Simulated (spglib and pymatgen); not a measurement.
This cell was written in a non-standard basis with a shifted origin.

```
CELL_PARAMETERS angstrom
      9.67837     0.00000     0.00000
      9.67837     9.67837     0.00000
     -9.67837    -9.67837     9.67837
ATOMIC_POSITIONS crystal
  Na 0.52266 0.50642 0.60885
  Na 0.20260 0.14106 0.51614
  Na 0.02266 0.64106 0.33620
  Na 0.34272 0.82100 0.01614
  Na 0.67756 0.14106 0.25362
  Na 0.02266 0.64106 0.10885
  Na 0.52266 0.48616 0.09872
  Na 0.86776 0.29596 0.75362
  Na 0.88802 0.27570 0.24349
  Na 0.65730 0.14106 0.74349
  Na 0.02266 0.64106 0.59872
  Na 0.52266 0.96112 0.83620
  Sb 0.10012 0.14106 0.96490
  Sb 0.44520 0.71852 0.46490
  Sb 0.02266 0.64106 0.88744
  Sb 0.52266 0.06360 0.38744
  Te 0.76569 0.52011 0.54563
  Te 0.40058 0.38409 0.66658
  Te 0.77963 0.50093 0.04563
  Te 0.26045 0.28119 0.80671
  Te 0.64361 0.75790 0.42355
  Te 0.28487 0.26201 0.30671
  Te 0.14474 0.87885 0.16658
  Te 0.13950 0.90327 0.68576
  Te 0.90171 0.01898 0.92355
  Te 0.66279 0.76314 0.92879
  Te 0.40582 0.39803 0.18576
  Te 0.88253 0.02422 0.42879
```

Problem. What is the symmetry of this crystal? Give space group, standard cell and sites.

Solution. Cubic, point group 23, Pearson symbol cP28; the primitive cell holds 28 atoms. Sites, in one of the equivalent choices of origin:

Space group P2₁3 (No. 198); a = b = c = 9.678 Å, α = β = γ = 90.00°

| atom | site | symmetry | x | y | z |
|---|---|---|---|---|---|
| Na | 4a | .3. | 0.4100 | 0.4100 | 0.4100 |
| Na | 4a | .3. | 0.1827 | 0.1827 | 0.1827 |
| Na | 4a | .3. | 0.6725 | 0.6725 | 0.6725 |
| Sb | 4a | .3. | 0.9613 | 0.9613 | 0.9613 |
| Te | 12b | 1 | 0.1195 | 0.5026 | 0.2596 |

Coordinates from mp-9191 of the Materials Project (computed, not measured). Worked out with spglib and pymatgen to 0.01 Å.
